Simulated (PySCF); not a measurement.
Gas-phase reaction: CH3C(CH3)2CH3 + C3H4 (propyne) = 4 C2H4

Computed with PySCF and rigid-rotor harmonic-oscillator thermochemistry at 1 bar. The comparison is the NASA 1993 polynomial table, which mixes measured and estimated data. † marks an energy on the PBE0/def2-TZVP geometry and frequencies; other levels use their own. MP2 and CCSD(T) freeze the core. 6-31G* has spherical d functions here. All species are closed-shell singlets. MP2 isn't extrapolated to the basis-set limit; its ΔH°(298 K) is 252.0 kJ in def2-SVP and 233.4 kJ in def2-TZVPP. CCSD(T) isn't extrapolated to the basis-set limit. The harmonic model lacks anharmonicity and excited electronic states, which grow with temperature; levels with a mode under 35 cm⁻¹ are left out. Internal rotation in CH3C(CH3)2CH3 is treated as a harmonic vibration of one conformer, which makes the entropy rough. The table's entry may be an old estimate for CH3C(CH3)2CH3 (not checked at source).

log10 K (1 bar standard state):

```json
[
 {"T (K)": "600", "table": "0.0", "CCSD(T)/def2-SVP†": "-1.1", "HF/6-31G*": "2.7", "MP2/def2-SVP†": "-5.2"},
 {"T (K)": "1200", "table": "7.8", "CCSD(T)/def2-SVP†": "7.4", "HF/6-31G*": "9.5", "MP2/def2-SVP†": "5.3"},
 {"T (K)": "1600", "table": "9.5", "CCSD(T)/def2-SVP†": "9.3", "HF/6-31G*": "11.0", "MP2/def2-SVP†": "7.8"},
 {"T (K)": "1800", "table": "10.0", "CCSD(T)/def2-SVP†": "9.9", "HF/6-31G*": "11.5", "MP2/def2-SVP†": "8.6"},
 {"T (K)": "2500", "table": "11.0", "CCSD(T)/def2-SVP†": "11.2", "HF/6-31G*": "12.5", "MP2/def2-SVP†": "10.2"}
]
```
Ten kJ in ΔG° is worth 0.87 decades in K at 600 K and 0.21 at 2500 K.
